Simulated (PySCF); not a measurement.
Gas-phase reaction: 2 SeO₂ + 2 GeO = 2 GeSe + 3 O₂

Computed with PySCF and rigid-rotor harmonic-oscillator thermochemistry at 1 bar. † marks an energy on the PBE0/def2-TZVP geometry and frequencies; other levels use their own. CCSD(T) freezes the core. Open shells (unrestricted): O₂ (multiplicity 3); the rest are closed-shell singlets. B3LYP is the form with VWN-RPA correlation. Ge, Se: all electrons, no relativistic terms. CCSD(T) isn't extrapolated to the basis-set limit. Warning, large T1 diagnostic: GeO, SeO₂ (CCSD(T)/def2-TZVPP†).

```
level                ΔH°(298 K), kJ
-------------------  --------------
B3LYP/def2-TZVP†                [?]
BLYP/def2-TZVP†                 511
CCSD(T)/def2-TZVPP†             520
PBE/def2-TZVP†                  492
PBE0/def2-SVP†                  247
PBE0/def2-TZVP                  [?]
LDA/def2-TZVP†                  581
ωB97M-V/def2-TZVP†              [?]
ωB97X-V/def2-TZVP†              [?]
```

Complete the blanks.


- B3LYP/def2-TZVP†, ΔH°(298 K), kJ: 435
- PBE0/def2-TZVP, ΔH°(298 K), kJ: 381
- ωB97M-V/def2-TZVP†, ΔH°(298 K), kJ: 459
- ωB97X-V/def2-TZVP†, ΔH°(298 K), kJ: 425
